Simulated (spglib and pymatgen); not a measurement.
The cell below is in an arbitrary setting: basis, origin, orientation and order of atoms are not standard.

```
CELL_PARAMETERS angstrom
     -6.29053     0.00000     0.00000
      0.00000     0.00000    -7.30167
      0.00000    -3.70268     0.00000
ATOMIC_POSITIONS crystal
  As 0.75143 0.99739 0.55340
  As 0.17921 0.74977 0.05340
  As 0.67921 0.49739 0.05340
  As 0.25143 0.24977 0.55340
  Ni 0.62263 0.30114 0.55340
  Ni 0.30801 0.44602 0.05340
  Ni 0.12263 0.94602 0.55340
  Ni 0.80801 0.80114 0.05340
  Ta 0.94597 0.21212 0.05340
  Ta 0.44597 0.03504 0.05340
  Ta 0.98467 0.53504 0.55340
  Ta 0.48467 0.71212 0.55340
```

Problem. Reduce this cell to its standard setting and name the space group.

Solution. Orthorhombic, point group mmm, Pearson symbol oP12; the primitive cell holds 12 atoms. Sites, in one of the equivalent choices of origin:

Space group Pnma (No. 62); a = 6.2905 Å, b = 3.7027 Å, c = 7.3017 Å, α = β = γ = 90.00°

| atom | site | symmetry | x | y | z |
|---|---|---|---|---|---|
| Ta | 4c | .m. | 0.0193 | 0.2500 | 0.6615 |
| Ni | 4c | .m. | 0.1573 | 0.2500 | 0.0724 |
| As | 4c | .m. | 0.2861 | 0.2500 | 0.3762 |

Structure: Materials Project mp-1102844, relaxed with DFT. Worked out with spglib and pymatgen to 0.01 Å.
